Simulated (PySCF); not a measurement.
Gas-phase reaction: 4 vinylsilane + C₄H₈ (cyclic) = 4 CH₃SiH₂ + 4 C₂H₃ (vinyl)

Method: PySCF energies (xtb for GFN2) plus ideal-gas RRHO corrections (1 bar). † marks an energy on the PBE0/def2-TZVP geometry and frequencies; other levels use their own. Open shells (unrestricted): CH₃SiH₂ (multiplicity 2), C₂H₃ (vinyl) (multiplicity 2); the rest are closed-shell singlets. GFN2 has no spin-polarisation term. B3LYP is the form with VWN-RPA correlation. CH₃SiH₂: computed as isolated molecules; such fragments, hydroxides, amides, oligomers or adducts are transient or little studied in the gas.

```csv
level,"ΔH°(298 K), kJ"
B3LYP/def2-TZVP†,?
GFN2-xTB,1731
M06-2X/def2-TZVP†,?
PBE/def2-SVP,1308
PBE0/def2-SVP†,?
PBE0/def2-TZVP,1278
ωB97M-V/def2-TZVP†,?
ωB97X-V/def2-TZVP†,1385
```

**Question.** Complete the blanks.

**Answer.** 
- B3LYP/def2-TZVP†, ΔH°(298 K), kJ: 1253
- M06-2X/def2-TZVP†, ΔH°(298 K), kJ: 1316
- PBE0/def2-SVP†, ΔH°(298 K), kJ: 1308
- ωB97M-V/def2-TZVP†, ΔH°(298 K), kJ: 1383
